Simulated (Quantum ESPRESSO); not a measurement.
**Input and output of a self-consistent single point for Sr3O9ScB3 (R-3, 32 atoms in the cell) (Quantum ESPRESSO)**

Computed with PBEsol, PseudoDojo standard norm-conserving (PBESOL) pseudopotentials (plane waves; Quantum ESPRESSO).

This input was run:

```fortran
&control
  calculation = 'scf'
  prefix = 'pwscf'
  outdir = './tmp/'
  pseudo_dir = './'
  tprnfor = .true.
  tstress = .true.
/
&system
  ibrav = 5
  A = 7.4920921087
  cosAB = -0.259525159903
  nat = 32
  ntyp = 4
  ecutwfc = 85
  occupations = 'smearing'
  smearing = 'gauss'
  degauss = 0.019992
/
&electrons
  conv_thr = 1.0e-11
  mixing_beta = 0.3
/
ATOMIC_SPECIES
Sr    87.6200  Sr.upf
O     15.9990  O.upf
Sc    44.9559  Sc.upf
B     10.8100  B.upf
ATOMIC_POSITIONS crystal
Sr    0.3485300000    0.7384500000    0.8386700000
Sr    0.8386700000    0.3485300000    0.7384500000
Sr    0.7384500000    0.8386700000    0.3485300000
Sr    0.6514700000    0.2615500000    0.1613300000
Sr    0.1613300000    0.6514700000    0.2615500000
Sr    0.2615500000    0.1613300000    0.6514700000
O     0.0155000000    0.7396000000    0.8251000000
O     0.8251000000    0.0155000000    0.7396000000
O     0.7396000000    0.8251000000    0.0155000000
O     0.9845000000    0.2604000000    0.1749000000
O     0.1749000000    0.9845000000    0.2604000000
O     0.2604000000    0.1749000000    0.9845000000
Sc    0.5000000000    0.5000000000    0.5000000000
O     0.1912000000    0.4455000000    0.9228000000
O     0.9228000000    0.1912000000    0.4455000000
O     0.4455000000    0.9228000000    0.1912000000
O     0.8088000000    0.5545000000    0.0772000000
O     0.0772000000    0.8088000000    0.5545000000
O     0.5545000000    0.0772000000    0.8088000000
Sc    0.0000000000    0.0000000000    0.0000000000
O     0.4331000000    0.4931000000    0.2165000000
O     0.2165000000    0.4331000000    0.4931000000
O     0.4931000000    0.2165000000    0.4331000000
O     0.5669000000    0.5069000000    0.7835000000
O     0.7835000000    0.5669000000    0.5069000000
O     0.5069000000    0.7835000000    0.5669000000
B     0.9588000000    0.7099000000    0.6295000000
B     0.6295000000    0.9588000000    0.7099000000
B     0.7099000000    0.6295000000    0.9588000000
B     0.0412000000    0.2901000000    0.3705000000
B     0.3705000000    0.0412000000    0.2901000000
B     0.2901000000    0.3705000000    0.0412000000
K_POINTS automatic
3 3 3  0 0 0
```

The program printed (abridged):

```
     G-vector sticks info
     --------------------
     sticks:   dense  smooth     PW     G-vecs:    dense   smooth      PW
     Sum        5235    5235   1417               262437   262437   36875

     bravais-lattice index     =            5
     lattice parameter (alat)  =      14.1580  a.u.
     unit-cell volume          =    2478.9205 (a.u.)^3
     number of atoms/cell      =           32
     number of atomic types    =            4
     number of electrons       =       208.00
     number of Kohn-Sham states=          125
     kinetic-energy cutoff     =      85.0000  Ry
     charge density cutoff     =     340.0000  Ry
     scf convergence threshold =      1.0E-11
     mixing beta               =       0.3000
     number of iterations used =            8  plain     mixing
     Exchange-correlation= PBESOL
                           (   1   4  10   8   0   0   0)

     crystal axes: (cart. coord. in units of alat)
               a(1) = (   0.793576  -0.458171   0.400396 )
               a(2) = (   0.000000   0.916342   0.400396 )
               a(3) = (  -0.793576  -0.458171   0.400396 )

     reciprocal axes: (cart. coord. in units 2 pi/alat)
               b(1) = (  0.630060 -0.363765  0.832510 )
               b(2) = (  0.000000  0.727530  0.832510 )
               b(3) = ( -0.630060 -0.363765  0.832510 )

     ./Sr.upf
     Pseudo is Norm-conserving + core correction, Zval = 10.0
     Using radial grid of 1834 points,  6 beta functions with:

     ./O.upf
     Pseudo is Norm-conserving + core correction, Zval =  6.0
     Using radial grid of  936 points,  5 beta functions with:

     ./Sc.upf
     Pseudo is Norm-conserving + core correction, Zval = 11.0
     Using radial grid of 1642 points,  6 beta functions with:

     ./B.upf
     Pseudo is Norm-conserving + core correction, Zval =  3.0
     Using radial grid of 1534 points,  4 beta functions with:

   [... lines left out ...]
         6        Sr     tau(   6) = (  -0.3094311  -0.2704860   0.4301649  )
   [... 21 lines left out ...]
        28        B      tau(  28) = (  -0.0638035   0.2649146   0.9201889  )
        29        B      tau(  29) = (  -0.1975210  -0.1877127   0.9201889  )
        30        B      tau(  30) = (  -0.2613245   0.0772018   0.2809976  )
        31        B      tau(  31) = (   0.0638035  -0.2649146   0.2809976  )
        32        B      tau(  32) = (   0.1975210   0.1877127   0.2809976  )

     number of k points=     6  Gaussian smearing, width (Ry)=  0.0200
                       cart. coord. in units 2pi/alat
        k(    1) = (   0.0000000   0.0000000   0.0000000), wk =   0.0740741
        k(    2) = (  -0.2100198  -0.1212550   0.2775034), wk =   0.4444444
        k(    3) = (  -0.2100198   0.1212550   0.5550068), wk =   0.4444444
        k(    4) = (   0.2100198   0.3637650   0.0000000), wk =   0.4444444
        k(    5) = (   0.0000000   0.0000000   0.8325102), wk =   0.1481481
        k(    6) = (   0.4200397   0.2425100   0.2775034), wk =   0.4444444

     Dense  grid:   262437 G-vectors     FFT dimensions: (  90,  90,  90)

     Initial potential from superposition of free atoms

     starting charge     207.9469, renormalised to     208.0000
     Self-consistent Calculation

     iteration #  1     ecut=    85.00 Ry     beta= 0.30
     Davidson diagonalization with overlap
     ethr =  1.00E-02,  avg # of iterations =  7.3

     total energy              =   -1235.67212735 Ry
     estimated scf accuracy    <       6.59615808 Ry

     iteration #  2     ecut=    85.00 Ry     beta= 0.30
     Davidson diagonalization with overlap
     ethr =  3.17E-03,  avg # of iterations =  2.0

     total energy              =   -1236.38560694 Ry
     estimated scf accuracy    <       0.54569199 Ry

     iteration #  3     ecut=    85.00 Ry     beta= 0.30
     Davidson diagonalization with overlap
     ethr =  2.62E-04,  avg # of iterations =  8.7

     total energy              =   -1236.47436541 Ry
     estimated scf accuracy    <       0.13138183 Ry

   [... 11 blocks of this kind left out ...]

     iteration # 15     ecut=    85.00 Ry     beta= 0.30
     Davidson diagonalization with overlap
     ethr =  1.00E-13,  avg # of iterations =  2.0

     total energy              =   -1236.49224939 Ry
     estimated scf accuracy    <          3.0E-11 Ry

     iteration # 16     ecut=    85.00 Ry     beta= 0.30
     Davidson diagonalization with overlap
     ethr =  1.00E-13,  avg # of iterations =  1.0
     End of self-consistent calculation

          k = 0.0000 0.0000 0.0000 ( 32753 PWs)   bands (ev):

   -39.7324 -39.2330 -24.4957 -24.4480 -24.4480 -24.4456 -24.4456 -24.4387
   -18.5842 -18.5732 -18.5732 -18.2356 -18.2356 -18.1608 -11.3674 -11.2580
   -11.2580 -11.1026 -11.0757 -11.0757 -10.1194  -9.7629  -9.7629  -9.7283
    -9.5815  -9.5815  -9.5571  -9.5571  -9.4911  -9.4796  -9.4369  -9.4369
    -6.7119  -6.5789  -6.5789  -6.5378  -6.4966  -6.4807  -6.4807  -6.4736
    -6.4736  -6.4647  -6.4647  -6.4140  -6.3644  -6.3644  -6.3006  -6.3006
    -6.2284  -6.1530   1.2196   1.8532   1.8532   2.1124   2.1124   2.3825
     2.3825   2.5224   2.6594   2.8826   2.8826   2.9604   2.9604   3.0580
     3.1526   3.1574   3.1574   3.2645   3.3246   3.6825   3.6825   3.8600
     4.0055   4.0055   5.1928   5.2040   5.2040   5.4611   5.4611   5.4903
     5.6045   5.7392   5.7392   5.7724   6.0534   6.0680   6.0680   6.1219
     6.1550   6.1550   6.2789   6.3100   6.3100   6.3239   6.3239   6.5267
     6.5267   6.7768   6.9552   6.9552   7.1376   7.3645   7.4358   7.4358
    12.4155  12.4155  12.4847  12.5355  12.5355  12.7844  13.4259  13.5272
    13.5272  14.0539  14.0539  14.3069  14.5991  14.5991  14.6043  14.8729
    15.0508  15.0508  15.1257  15.1259  15.5193

          k =-0.2100-0.1213 0.2775 ( 32839 PWs)   bands (ev):

   -39.7324 -39.2330 -24.4856 -24.4640 -24.4560 -24.4434 -24.4373 -24.4353
   -18.5841 -18.5732 -18.5729 -18.2356 -18.2356 -18.1611 -11.3690 -11.2695
   -11.2323 -11.1374 -11.0977 -11.0578  -9.9683  -9.8086  -9.7552  -9.6832
    -9.6663  -9.6009  -9.5836  -9.5507  -9.5117  -9.4834  -9.4525  -9.4086
    -6.6802  -6.6097  -6.5673  -6.5537  -6.5204  -6.5091  -6.4875  -6.4659
    -6.4613  -6.4453  -6.4356  -6.3944  -6.3628  -6.3469  -6.2938  -6.2926
    -6.2656  -6.1811   1.4123   1.8341   1.8626   1.9706   2.0215   2.3116
     2.4333   2.5323   2.7010   2.7625   2.7929   2.9233   3.0174   3.0830
     3.1670   3.2410   3.2588   3.3293   3.4117   3.5217   3.7010   3.7874
     3.9938   4.0291   5.1757   5.3257   5.3663   5.4016   5.4632   5.5959
   [... lines left out ...]
     the Fermi energy is    10.7440 ev
!    total energy              =   -1236.49224939 Ry
   [... lines left out ...]

     convergence has been achieved in  16 iterations

     Forces acting on atoms (cartesian axes, Ry/au):

     atom    1 type  1   force =     0.00451660    0.00066306   -0.00093133
     atom    2 type  1   force =    -0.00283253    0.00357996   -0.00093133
     atom    3 type  1   force =    -0.00168407   -0.00424302   -0.00093133
     atom    4 type  1   force =    -0.00451660   -0.00066306    0.00093133
     atom    5 type  1   force =     0.00283253   -0.00357996    0.00093133
     atom    6 type  1   force =     0.00168407    0.00424302    0.00093133
   [... 21 lines left out ...]
     atom   28 type  4   force =    -0.00266966   -0.00270362   -0.00758394
     atom   29 type  4   force =     0.00367623   -0.00096019   -0.00758394
     atom   30 type  4   force =     0.00100657   -0.00366381    0.00758394
     atom   31 type  4   force =     0.00266966    0.00270362    0.00758394
     atom   32 type  4   force =    -0.00367623    0.00096019    0.00758394

     Total force =     0.222254     Total SCF correction =     0.000007

          total   stress  (Ry/bohr**3)                   (kbar)     P=       88.94
   0.00053271  -0.00000000   0.00000000           78.36       -0.00        0.00
   0.00000000   0.00053271   0.00000000            0.00       78.36        0.00
   0.00000000   0.00000000   0.00074834            0.00        0.00      110.08

   JOB DONE.
```

The run converged in 16 iterations.

The starting cell comes from a database of published, mostly measured structures (it also holds non-ambient and calculated ones), without a prior relaxation at this level. Its lattice was rescaled by a random factor within 2.5 % of one. With a pressure of about 9 GPa the cell is away from its equilibrium volume at this level. Forces in this geometry exceed 1 eV/Å.

Cost on one core of a shared machine: roughly 30 min.
